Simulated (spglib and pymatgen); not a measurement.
A powder of Pr2Mn3Cu9As7 is hexagonal.

Simulated powder pattern, Ag Kα, λ = 0.560885 Å (kinematic, ideal powder, no thermal factors, no anomalous dispersion; the 18 strongest lines at most, above 1 %, up to 2θ = 30°):

```
2θ (°)  I/Imax (%)
------  ----------
10.98           12
11.23           13
12.76          100
12.98          7.5
13.51          7.8
13.82           11
14.99           11
15.28          8.0
15.73           26
16.09           29
17.19           29
18.24           17
21.47          7.0
22.06          6.7
22.45          6.7
23.63           22
26.01           10
26.24           12
```

Task: What lattice and cell parameters give these lines?

Result: Centring P, a = 9.927 Å, b = 9.927 Å, c = 4.007 Å, α = 90.00°, β = 90.00°, γ = 120.00°. Lines: 10.98° (2 0 -2 1), 11.23° (3 0 -3 0), 12.76° (1 2 -3 1)+(2 1 -3 1), 12.98° (2 2 -4 0), 13.51° (3 1 -4 0)+(1 3 -4 0), 13.82° (3 0 -3 1), 14.99° (4 0 -4 0), 15.28° (2 2 -4 1), 15.73° (3 1 -4 1)+(1 3 -4 1), 16.09° (0002), 17.19° (4 1 -5 0)+(1 4 -5 0), 18.24° (2 3 -5 1)+(3 2 -5 1), 21.47° (4 2 -6 1)+(2 4 -6 1), 22.06° (4 0 -4 2), 22.45° (1 5 -6 1)+(5 1 -6 1), 23.63° (4 1 -5 2)+(1 4 -5 2), 26.01° (1 6 -7 1)+(6 1 -7 1), 26.24° (1 2 -3 3)+(2 1 -3 3). The structure behind the pattern has space group P-6 (No. 174); the lines alone need not fix it.

Structure: Materials Project mp-1191920, relaxed with DFT. By spglib and pymatgen, symprec 0.01 Å.
